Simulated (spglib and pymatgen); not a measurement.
An unreduced description of a crystal follows.

```
CELL_PARAMETERS angstrom
     -1.44952    -6.03635    -7.80283
     -5.65554    -3.46240    -4.48942
     -5.64009     3.52933    -9.90117
ATOMIC_POSITIONS crystal
  Cd 0.75460 0.24881 0.22699
  Cd 0.25460 0.12001 0.58855
  Cd 0.25460 0.48157 0.72699
  Cd 0.75460 0.88725 0.08855
  Co 0.50460 0.68441 0.40777
  Co 0.00460 0.18441 0.40777
  Co 0.50460 0.68441 0.90777
  Co 0.00460 0.18441 0.90777
  O  0.75460 0.37612 0.81503
  O  0.25460 0.38838 0.94743
  O  0.50952 0.60800 0.61343
  O  0.25460 0.46770 0.36811
  O  0.25460 0.74213 0.48091
  O  0.25460 0.88841 0.83463
  O  0.50952 0.01932 0.70211
  O  0.75460 0.62669 0.33463
  O  0.75460 0.98044 0.86811
  O  0.75460 0.90112 0.44743
  O  0.99968 0.52916 0.70211
  O  0.00952 0.83966 0.11343
  O  0.75460 0.48041 0.98091
  O  0.25460 0.99270 0.00051
  O  0.00952 0.25098 0.20211
  O  0.49968 0.34950 0.11343
  O  0.75460 0.19064 0.50051
  O  0.99968 0.11784 0.61343
  O  0.25460 0.17818 0.31503
  O  0.49968 0.76082 0.20211
  V  0.75460 0.26876 0.72554
  V  0.75460 0.90430 0.59000
  V  0.25460 0.10006 0.09000
  V  0.25460 0.46452 0.22554
```

Task: What is the symmetry of this crystal? Give space group, standard cell and sites.

Result: Orthorhombic, point group mmm, Pearson symbol oP32; the primitive cell holds 32 atoms. Sites, in one of the equivalent choices of origin:

Space group Pnma (No. 62); a = 8.008 Å, b = 5.941 Å, c = 8.841 Å, α = 90.00°, β = 90.00°, γ = 90.00°

| atom | site | symmetry | x | y | z |
|---|---|---|---|---|---|
| V | 4c | .m. | 0.1521 | 0.2500 | 0.8178 |
| Cd | 4c | .m. | 0.1336 | 0.2500 | 0.1808 |
| Co | 4b | -1 | 0.0000 | 0.0000 | 0.5000 |
| O | 8d | 1 | 0.1342 | 0.0049 | 0.7057 |
| O | 4c | .m. | 0.1510 | 0.7500 | 0.4073 |
| O | 4c | .m. | 0.1191 | 0.2500 | 0.4269 |
| O | 4c | .m. | 0.0064 | 0.2500 | 0.9603 |

Coordinates from mp-1194927 of the Materials Project (computed, not measured). Analysis: spglib and pymatgen, 0.01 Å.
